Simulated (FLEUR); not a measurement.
# MnS (Rambergite): cost and accuracy of the Hubbard U

How far do the magnetic results of MnS (Rambergite) hang on the Hubbard U?

Program: FLEUR MaX-R8.1. Level of theory: PBE with several values of U; all-electron FLAPW, Dirac cores, scalar-relativistic bands. Results are calculated unless marked as measured.

The database entry behind the starting cell differs from later determinations by our own check (about 0.3 % short against later determinations), so it need not match the best structure at ambient conditions.

## Step 1: The structure

Symmetry: P6_3mc, No. 186, hexagonal system. The conventional cell has a = 3.976 Å, b = 3.976 Å, c = 6.432 Å, α = 90.00°, β = 90.00°, γ = 120.00°. Nearest to Mn lie 4 S at 2.41 to 2.48 Å. S has 4 Mn at 2.41 to 2.48 Å nearest. Farther neighbours and most contacts between anions are not listed.

## Step 2: Rung 1 (U = 1 eV on Mn d), start ferro ++

Each rung takes a larger U, to see how far the results hang on a number that is chosen.

inpgen writes inp.xml from crystal.txt; cutoffs, mixing, functional, smearing and local orbitals are then set in the file. The k list default-1 (kpts.xml, not shown) is a Γ-centred 6×6×6 mesh; where the ranks do not divide the number of points, some are split in two of half the weight.

Input file inp.xml:

```
<?xml version="1.0" encoding="UTF-8" standalone="no"?>
<fleurInput fleurInputVersion="0.39">
   <comment>
      MnS
   </comment>
   <calculationSetup>
      <cutoffs Kmax="4.29" Gmax="12.9" GmaxXC="12.9" numbands="0"/>
      <scfLoop itmax="130" minDistance="0.0001" maxIterBroyd="15" imix="Anderson" alpha="0.05" precondParam="0.0" spinf="2.0" sdNocoIR="T"/>
      <coreElectrons ctail="T" frcor="F" kcrel="0" coretail_lmax="0"/>
      <xcFunctional name="pbe" relativisticCorrections="F"/>
      <magnetism jspins="2"/>
      <soc l_soc="F" theta="0.0" phi="0.0" spav="F"/>
      <expertModes spex="0" secvar="F"/>
      <geometryOptimization l_f="F" forcealpha="1.0" forcemix="BFGS" epsdisp="0.00001" epsforce="0.00001"/>
      <ldaU l_linMix="F" mixParam="0.05" spinf="1.0"/>
   </calculationSetup>
   <cell>
      <bzIntegration valenceElectrons="42.0" mode="hist" fermiSmearingEnergy="0.00110248">
         <kPointListSelection listName="default-1"/>
         <xi:include xmlns:xi="http://www.w3.org/2001/XInclude" href="kpts.xml"> </xi:include>
      </bzIntegration>
      <xi:include xmlns:xi="http://www.w3.org/2001/XInclude" href="sym.xml"> </xi:include>
      <bulkLattice scale="1.0">
         <bravaisMatrix>
            <row-1>    7.5135510713529081     0.0000000000188973     0.0000000000000000</row-1>
            <row-2>   -3.7567755356859025     6.5069261004216132     0.0000000000000000</row-2>
            <row-3>    0.0000000000000000     0.0000000000000000    12.1547184334272007</row-3>
         </bravaisMatrix>
      </bulkLattice>
   </cell>
   <atomSpecies>
      <species name="Manganese 4.500" element="Mn" atomicNumber="25">
         <mtSphere radius="2.69" gridPoints="889" logIncrement="0.014"/>
         <atomicCutoffs lmax="10" lnonsphr="8"/>
         <electronConfig flipSpins="F">
            <coreConfig>(1s1/2) (2s1/2) (2p1/2) (2p3/2)</coreConfig>
            <valenceConfig>(3s1/2) (3p1/2) (3p3/2) (4s1/2) (3d3/2) (3d5/2)</valenceConfig>
            <stateOccupation state="(3d3/2)" spinUp="1.75" spinDown="0.25"/>
            <stateOccupation state="(3d5/2)" spinUp="3.0" spinDown="0.0"/>
         </electronConfig>
         <energyParameters s="4" p="4" d="3" f="4"/>
         <ldaU l="2" U="1.0" J="0.0" l_amf="F"/>
         <lo type="SCLO" l="0" n="3" eDeriv="0"/>
         <lo type="SCLO" l="1" n="3" eDeriv="0"/>
      </species>
      <species name="Sulfur (S)" element="S" atomicNumber="16">
         <mtSphere radius="1.75" gridPoints="579" logIncrement="0.02"/>
         <atomicCutoffs lmax="6" lnonsphr="4"/>
         <electronConfig flipSpins="F">
            <coreConfig>(1s1/2) (2s1/2) (2p1/2) (2p3/2)</coreConfig>
            <valenceConfig>(3s1/2) (3p1/2) (3p3/2)</valenceConfig>
            <stateOccupation state="(3p1/2)" spinUp="0.666667" spinDown="0.666667"/>
            <stateOccupation state="(3p3/2)" spinUp="1.333333" spinDown="1.333333"/>
         </electronConfig>
         <energyParameters s="3" p="3" d="3" f="4"/>
      </species>
   </atomSpecies>
   <atomGroups>
      <atomGroup species="Manganese 4.500">
         <relPos label="                   1">1.000/3.000 -1.000/3.000 .0000000000</relPos>
         <relPos label="                   2">-1.000/3.000 1.000/3.000 1.000/2.000</relPos>
         <force calculate="T" relaxXYZ="TTT"/>
      </atomGroup>
      <atomGroup species="Sulfur (S)">
         <relPos label="                   3">1.000/3.000 -1.000/3.000 .3850000000</relPos>
         <relPos label="                   4">-1.000/3.000 1.000/3.000 -.1150000000</relPos>
         <force calculate="T" relaxXYZ="TTT"/>
      </atomGroup>
   </atomGroups>
   <output dos="F" band="F" slice="F">
      <bandDOS minEnergy="-.5*Htr" maxEnergy="0.5*Htr" sigma="0.015" storeEVData="T"/>
      <plotting iplot="0" polar="F">
         <plot TwoD="T" vec1="  1.0  0.0  0.0" vec2="  0.0  1.0  0.0" vec3="  0.0  0.0  1.0" zero="  0.0  0.0  0.0" file="plot"/>
      </plotting>
      <moessbauerParams electricFieldGradient="F" isomerShift="F" coreHyperfine="F" valenceHyperfine="F"/>
   </output>
</fleurInput>
```

Input file crystal.txt:

```
MnS
&input film=F cartesian=F /
3.97599999997  0.00000000001  0.00000000000
-1.98799999999  3.44331700542  0.00000000000
0.00000000000  0.00000000000  6.43200000000
1.8897261246
1.0 1.0 1.0

4
25 0.33333333333  0.66666666667  0.00000000000 : 4.500
25 0.66666666667  0.33333333333  0.50000000000 : 4.500
16 0.33333333333  0.66666666667  0.38500000000
16 0.66666666667  0.33333333333  0.88500000000

&kpt div1=6 div2=6 div3=6 gamma=T /
```

Run with:

```sh
> OMP_NUM_THREADS=1 inpgen -f crystal.txt > inpgen.log  # inp.xml is then edited as shown
> OMP_NUM_THREADS=1 mpirun -n 4 fleur_MPI > fleur.log
```

Log:

```text
Welcome to FLEUR        (www.flapw.de)
      MaX-Release 8.1          (www.max-centre.eu)

 ========== k-point set info ==========
 Selected k-point list: default-1
 k-point list type: mesh
 6 x 6 x 6
 Number of k points: 28

 ------------Calculation Setup---------------------------
 Number of MPI-tasks      :            4
 Number of PE/node        :            4
 Number of OMP-threads    :            1
 k-points in parallel     :            4
 pe's per k-point         :            1
 No of k-point loops      :            7
 Eigenvalue solver        :       lapack
 Number of basis functions:          832
 Approximate size of matrices (H+S) per k-point:         0.021 GB
 --------------------------------------------------------
 no density matrix found ... skipping LDA+U
 Reset of history
 Iteration:     1   Distance:       9.04152100 me/bohr^3
 Iteration:     2   Distance:       8.40081644 me/bohr^3
 Iteration:     3   Distance:       7.74425265 me/bohr^3
 Iteration:     4   Distance:       4.18236370 me/bohr^3
 Iteration:     5   Distance:       2.68583275 me/bohr^3
 Iteration:     6   Distance:       1.85782772 me/bohr^3
 Iteration:     7   Distance:       0.35690844 me/bohr^3
 Iteration:     8   Distance:       0.34011644 me/bohr^3
 Iteration:     9   Distance:       0.06172326 me/bohr^3
 Iteration:    10   Distance:       0.05230993 me/bohr^3
 Iteration:    11   Distance:       0.01224095 me/bohr^3
 Iteration:    12   Distance:       0.01073795 me/bohr^3
 Iteration:    13   Distance:       0.00360856 me/bohr^3
 Iteration:    14   Distance:       0.00286711 me/bohr^3
 Iteration:    15   Distance:       0.00058605 me/bohr^3
 Iteration:    16   Distance:       0.00019194 me/bohr^3
 Iteration:    17   Distance:       0.00017400 me/bohr^3
 Iteration:    18   Distance:       0.00006901 me/bohr^3

 ********************************************************************
 Run finished successfully
 Stop message:
   all done
 ********************************************************************

--- out.xml (last complete iteration) ---
<iteration numberForCurrentRun="   18" overallNumber="   18">
         [... left out ...]
         <bandgap value="0.3354420493" units="eV"/>
         <sumValenceSingleParticleEnergies value="-30.0316031485" units="Htr"/>
         <FermiEnergy value="0.1960132248" units="Htr"/>
         <valenceDensity>
            <mtCharges spin="1">
               <mtCharge atomType="1" total="9.4187924" s="1.2533830" p="3.3039547" d="4.8178712" f="0.0310705"/>
               <mtCharge atomType="2" total="1.5675919" s="0.5501396" p="0.9994128" d="0.0167011" f="0.0011320"/>
            </mtCharges>
            <mtCharges spin="2">
               <mtCharge atomType="1" total="4.8083167" s="1.1829285" p="3.2014408" d="0.3827366" f="0.0289957"/>
               <mtCharge atomType="2" total="1.4827680" s="0.5407734" p="0.9395384" d="0.0023062" f="0.0000986"/>
            </mtCharges>
            <spinDependentCharge spin="1" total="25.9999124" interstitial="4.0271438" mtSpheres="21.9727687"/>
            <spinDependentCharge spin="2" total="16.0000876" interstitial="3.4179182" mtSpheres="12.5821694"/>
            <totalCharge value="42.0000000000"/>
         </valenceDensity>
         [... left out ...]
         <magneticMomentsInMTSpheres units="muBohr">
            <globalMagMoment atomType="1" vec="0.00000   0.00000   4.61048"/>
            <localMagMoment atomType="1" vec="0.00000   0.00000   4.61048"/>
            <globalMagMoment atomType="2" vec="0.00000   0.00000   0.08482"/>
            <localMagMoment atomType="2" vec="0.00000   0.00000   0.08482"/>
         </magneticMomentsInMTSpheres>
         [... left out ...]
         <totalEnergy value="    -3115.7586810681" units="Htr">
            <sumOfEigenvalues value="    -1799.2006482698">
               <coreElectrons value="-1769.1690451213"/>
               <valenceElectrons value="-30.0316031485"/>
            </sumOfEigenvalues>
            <densityCoulombPotentialIntegral value="-4745.4313157529"/>
            <densityEffectivePotentialIntegral value="-4947.7162895854"/>
            <chargeDenXCDenIntegral value="-156.0983178080"/>
            <FockExchangeEnergyValence value="0.0000000000"/>
            <FockExchangeEnergyCore value="0.0000000000"/>
         [... left out ...]
            <dftUCorrection value="-0.1719513503"/>
            <tkbTimesEntropy value="0.0000013670"/>
            <freeEnergy value="-3115.7586824352"/>
            <extrapolationTo0K value="-3115.7586817517"/>
         </totalEnergy>
         [... left out ...]
         <ldaUDensityMatrixConvergence>
            <distance spin="1" distance="0.000001"/>
            <distance spin="2" distance="0.000001"/>
         </ldaUDensityMatrixConvergence>
         <densityConvergence units="me/bohr^3">
            <chargeDensity spin="1" distance="0.0000509985"/>
            <chargeDensity spin="2" distance="0.0000339359"/>
            <overallChargeDensity distance="0.0000690075"/>
            <spinDensity distance="0.0000523731"/>
         </densityConvergence>
      </iteration>
```

Run time: 4.8 min. Hardware: 4 MPI ranks of Arm Neoverse N1, shared host; peak memory 0.39 GiB; 19 min of CPU time.

Spin moment in the muffin-tin sphere by atom:

```csv
atom,spin moment in the muffin-tin sphere (μB)
Mn1,4.61
Mn2,4.61
S3,0.08
S4,0.08
```

Read from the output:

| Property | Result |
| --- | --- |
| free energy | -84784.1130 eV |
| program's band gap on this mesh (in a metal only a level spacing) | 0.3354 eV |
| magnetization | 10.000 μB |
| final state | ferromagnetic |

After 18 cycles the largest moment stands at 4.61 μB.

## Step 3: Rung 1 (U = 1 eV on Mn d), start antiferro +-

The second start gives the energy difference between the two end states, the quantity that is followed up the ladder.

Edit inp.xml of step 2 so:

```diff
@@ -45,2 +45,16 @@
       </species>
+      <species name="Manganese -4.500" element="Mn" atomicNumber="25">
+         <mtSphere radius="2.69" gridPoints="889" logIncrement="0.014"/>
+         <atomicCutoffs lmax="10" lnonsphr="8"/>
+         <electronConfig flipSpins="F">
+            <coreConfig>(1s1/2) (2s1/2) (2p1/2) (2p3/2)</coreConfig>
+            <valenceConfig>(3s1/2) (3p1/2) (3p3/2) (4s1/2) (3d3/2) (3d5/2)</valenceConfig>
+            <stateOccupation state="(3d3/2)" spinUp="0.25" spinDown="1.75"/>
+            <stateOccupation state="(3d5/2)" spinUp="0.0" spinDown="3.0"/>
+         </electronConfig>
+         <energyParameters s="4" p="4" d="3" f="4"/>
+         <ldaU l="2" U="1.0" J="0.0" l_amf="F"/>
+         <lo type="SCLO" l="0" n="3" eDeriv="0"/>
+         <lo type="SCLO" l="1" n="3" eDeriv="0"/>
+      </species>
       <species name="Sulfur (S)" element="S" atomicNumber="16">
@@ -60,2 +74,5 @@
          <relPos label="                   1">1.000/3.000 -1.000/3.000 .0000000000</relPos>
+         <force calculate="T" relaxXYZ="TTT"/>
+      </atomGroup>
+      <atomGroup species="Manganese -4.500">
          <relPos label="                   2">-1.000/3.000 1.000/3.000 1.000/2.000</relPos>
@@ -65,2 +82,5 @@
          <relPos label="                   3">1.000/3.000 -1.000/3.000 .3850000000</relPos>
+         <force calculate="T" relaxXYZ="TTT"/>
+      </atomGroup>
+      <atomGroup species="Sulfur (S)">
          <relPos label="                   4">-1.000/3.000 1.000/3.000 -.1150000000</relPos>
```

Edit crystal.txt of step 2 so:

```diff
@@ -10,3 +10,3 @@
 25 0.33333333333  0.66666666667  0.00000000000 : 4.500
-25 0.66666666667  0.33333333333  0.50000000000 : 4.500
+25 0.66666666667  0.33333333333  0.50000000000 : -4.500
 16 0.33333333333  0.66666666667  0.38500000000
```

Log:

```text
[banner, memory and clock lines left out]
Welcome to FLEUR        (www.flapw.de)
      MaX-Release 8.1          (www.max-centre.eu)

 ========== k-point set info ==========
 Selected k-point list: default-1
 k-point list type: mesh
 0 x 0 x 0
 Number of k points: 36

 [... set-up left out ...]
 no density matrix found ... skipping LDA+U
 Reset of history
 Iteration:     1   Distance:       8.90966417 me/bohr^3
 Iteration:     2   Distance:       8.32621655 me/bohr^3
 Iteration:     3   Distance:       7.68157797 me/bohr^3
 Iteration:     4   Distance:       4.39352033 me/bohr^3
 Iteration:     5   Distance:       3.44156689 me/bohr^3
 Iteration:     6   Distance:       1.92970424 me/bohr^3
 Iteration:     7   Distance:       0.45570384 me/bohr^3
 Iteration:     8   Distance:       0.34495679 me/bohr^3
[... lines left out ...]
 Iteration:    15   Distance:       0.00147435 me/bohr^3
 Iteration:    16   Distance:       0.00037940 me/bohr^3
 Iteration:    17   Distance:       0.00036330 me/bohr^3
 Iteration:    18   Distance:       0.00025667 me/bohr^3
 Iteration:    19   Distance:       0.00010580 me/bohr^3
 Iteration:    20   Distance:       0.00003773 me/bohr^3

 ********************************************************************
 Run finished successfully
 Stop message:
   all done
 ********************************************************************

--- out.xml (last complete iteration) ---
<iteration numberForCurrentRun="   20" overallNumber="   20">
         [... left out ...]
         <bandgap value="1.1147538484" units="eV"/>
         <sumValenceSingleParticleEnergies value="-30.0027484674" units="Htr"/>
         <FermiEnergy value="0.1691988884" units="Htr"/>
         [... left out ...]
         <magneticMomentsInMTSpheres units="muBohr">
            <globalMagMoment atomType="1" vec="0.00000   0.00000   4.46637"/>
            <globalMagMoment atomType="2" vec="0.00000   0.00000  -4.46637"/>
            <globalMagMoment atomType="3" vec="0.00000   0.00000  -0.03331"/>
            <globalMagMoment atomType="4" vec="0.00000   0.00000   0.03331"/>
         </magneticMomentsInMTSpheres>
         [... left out ...]
         <totalEnergy value="    -3115.7682886074" units="Htr">
            <sumOfEigenvalues value="    -1799.2431333016">
               <coreElectrons value="-1769.2403848341"/>
               <valenceElectrons value="-30.0027484674"/>
            </sumOfEigenvalues>
         [... left out ...]
            <freeEnergy value="-3115.7682886074"/>
            <extrapolationTo0K value="-3115.7682886074"/>
         </totalEnergy>
         [... left out ...]
         <ldaUDensityMatrixConvergence>
            <distance spin="1" distance="0.000002"/>
            <distance spin="2" distance="0.000001"/>
         </ldaUDensityMatrixConvergence>
         <densityConvergence units="me/bohr^3">
            <chargeDensity spin="1" distance="0.0000279285"/>
            <chargeDensity spin="2" distance="0.0000215595"/>
            <overallChargeDensity distance="0.0000377334"/>
            <spinDensity distance="0.0000326468"/>
         </densityConvergence>
      </iteration>
```

Run time: 7.2 min. Hardware: 4 MPI ranks; peak memory 0.48 GiB; 29 min of CPU time.

Spin moment in the muffin-tin sphere by atom:

```csv
atom,spin moment in the muffin-tin sphere (μB)
Mn1,4.47
Mn2,-4.47
S3,-0.03
S4,0.03
```

Numbers from this step:

```yaml
free_energy: -84784.3744 eV
program_s_band_gap_on_this_mesh_in_a_metal_only_a_level_spacing: 1.115 eV
magnetization: 0 μB
final_state: antiferromagnetic
```

This start lies -130.7 meV a seeded atom from the first; its largest moment is 4.47 μB.

## Step 4: Rung 2 (U = 2.5 eV on Mn d), start ferro ++

Edit inp.xml of step 3 so:

```diff
@@ -41,17 +41,3 @@
          <energyParameters s="4" p="4" d="3" f="4"/>
-         <ldaU l="2" U="1.0" J="0.0" l_amf="F"/>
-         <lo type="SCLO" l="0" n="3" eDeriv="0"/>
-         <lo type="SCLO" l="1" n="3" eDeriv="0"/>
-      </species>
-      <species name="Manganese -4.500" element="Mn" atomicNumber="25">
-         <mtSphere radius="2.69" gridPoints="889" logIncrement="0.014"/>
-         <atomicCutoffs lmax="10" lnonsphr="8"/>
-         <electronConfig flipSpins="F">
-            <coreConfig>(1s1/2) (2s1/2) (2p1/2) (2p3/2)</coreConfig>
-            <valenceConfig>(3s1/2) (3p1/2) (3p3/2) (4s1/2) (3d3/2) (3d5/2)</valenceConfig>
-            <stateOccupation state="(3d3/2)" spinUp="0.25" spinDown="1.75"/>
-            <stateOccupation state="(3d5/2)" spinUp="0.0" spinDown="3.0"/>
-         </electronConfig>
-         <energyParameters s="4" p="4" d="3" f="4"/>
-         <ldaU l="2" U="1.0" J="0.0" l_amf="F"/>
+         <ldaU l="2" U="2.5" J="0.0" l_amf="F"/>
          <lo type="SCLO" l="0" n="3" eDeriv="0"/>
@@ -74,5 +60,2 @@
          <relPos label="                   1">1.000/3.000 -1.000/3.000 .0000000000</relPos>
-         <force calculate="T" relaxXYZ="TTT"/>
-      </atomGroup>
-      <atomGroup species="Manganese -4.500">
          <relPos label="                   2">-1.000/3.000 1.000/3.000 1.000/2.000</relPos>
@@ -82,5 +65,2 @@
          <relPos label="                   3">1.000/3.000 -1.000/3.000 .3850000000</relPos>
-         <force calculate="T" relaxXYZ="TTT"/>
-      </atomGroup>
-      <atomGroup species="Sulfur (S)">
          <relPos label="                   4">-1.000/3.000 1.000/3.000 -.1150000000</relPos>
```

Edit crystal.txt of step 3 so:

```diff
@@ -10,3 +10,3 @@
 25 0.33333333333  0.66666666667  0.00000000000 : 4.500
-25 0.66666666667  0.33333333333  0.50000000000 : -4.500
+25 0.66666666667  0.33333333333  0.50000000000 : 4.500
 16 0.33333333333  0.66666666667  0.38500000000
```

Log:

```text
[banner, memory and clock lines left out]
Welcome to FLEUR        (www.flapw.de)
      MaX-Release 8.1          (www.max-centre.eu)

 ========== k-point set info ==========
 Selected k-point list: default-1
 k-point list type: mesh
 6 x 6 x 6
 Number of k points: 28

 [... set-up left out ...]
 no density matrix found ... skipping LDA+U
 Reset of history
 Iteration:     1   Distance:       9.04152100 me/bohr^3
 Iteration:     2   Distance:       8.53227067 me/bohr^3
 Iteration:     3   Distance:       7.86024474 me/bohr^3
 Iteration:     4   Distance:       4.09349586 me/bohr^3
[...]
[... left out ...]
            <freeEnergy value="-3115.7317062552"/>
            <extrapolationTo0K value="-3115.7317062552"/>
         </totalEnergy>
         [... left out ...]
         <ldaUDensityMatrixConvergence>
            <distance spin="1" distance="0.000000"/>
            <distance spin="2" distance="0.000001"/>
         </ldaUDensityMatrixConvergence>
         <densityConvergence units="me/bohr^3">
            <chargeDensity spin="1" distance="0.0000439241"/>
            <chargeDensity spin="2" distance="0.0000283726"/>
            <overallChargeDensity distance="0.0000545159"/>
            <spinDensity distance="0.0000499667"/>
         </densityConvergence>
      </iteration>
```

Elapsed: 4.8 min, on 4 MPI ranks; peak memory 0.39 GiB; 19 min of CPU time.

Read from the output:

- free energy: -84783.3789 eV
- program's band gap on this mesh (in a metal only a level spacing): 1.008 eV
- magnetization: 10 μB
- final state: ferromagnetic
- largest moment: 4.675 μB

The largest moment moves by +0.06 μB from rung 1, at 1.00 times its CPU time.

(Part 1 of 4 ends here.)

[Logs and program files are shortened in this print: banners, set-up blocks, solver, clock and traceback lines can be left out without a mark of their own.]

[Logs are printed without paths, hosts, clocks, repeated set-up lines and the standing remarks that a program may print on its own settings, such as how far it seeks lower states.]

[Hosts, paths, dates, database ids (printed as entryN), source tags and the programs' standing remarks are cut or masked in the printed files.]

[Where a cell is said to come from a database of computed structures, the database is the Materials Project.]
